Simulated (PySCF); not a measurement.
isopropanol (C3H8O), SMILES CC(C)O. The structure is a stationary point at PBE-D3(BJ)/def2-SVP. Other conformers were not sampled.

All values below come from PySCF 2.14.0 with PBE-D3(BJ)/def2-SVP.

Harmonic wavenumbers (cm⁻¹): 225, 270, 309, 353, 406, 473, 817, 892, 914, 948, 1062, 1127, 1149, 1234, 1311, 1327, 1344, 1372, 1403, 1410, 1424, 1434, 2868, 2959, 2977, 3046, 3063, 3069, 3081, 3704. Rotational constants (GHz): 8.630, 7.964, 4.737; symmetry number 1.

### Question
Work out the zero-point energy and the ideal-gas rigid-rotor harmonic-oscillator thermochemistry at 298.15 K and 1 atm.

### Answer
ZPE = ½ Σ hcν = ½ × 45969 cm⁻¹ = 65.72 kcal/mol. H − E(el) = 69.77 kcal/mol. Entropy in cal/(mol K): translation 38.20, rotation 24.41, vibration 8.67, total 71.28. G − E(el) = 48.51 kcal/mol. Cp = 21.45 cal/(mol K).
